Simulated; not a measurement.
gadolinium atom (Gd), multiplicity 9 (core potentials on Gd). Base run: the program with SVWN5/def2-SV(P).

Geometry (Å):
```xyz
1

Gd     0.0000     0.0000     0.0000
```
Charge 0, spin multiplicity 9.
Orbitals are unrestricted.
All else is at the program's defaults.

Each row names what was changed in the base input (with any setting that the change needs).

```
change              basis functions      E (Eh)  core-seconds (rough)
------------------  ---------------  ----------  --------------------
base                             68  -764.85538                    20
basis = def2-SVP                 77  -764.85541                    30
basis = def2-TZVP                92  -764.88251                    30
basis = def2-TZVPP              101  -764.88252                    20
basis = def2-QZVP               117  -764.89068                    40
basis = def2-QZVPP              137  -764.89072                    50
```

Totals compare only among sets that treat the same electrons; sets with core potentials leave the core out.
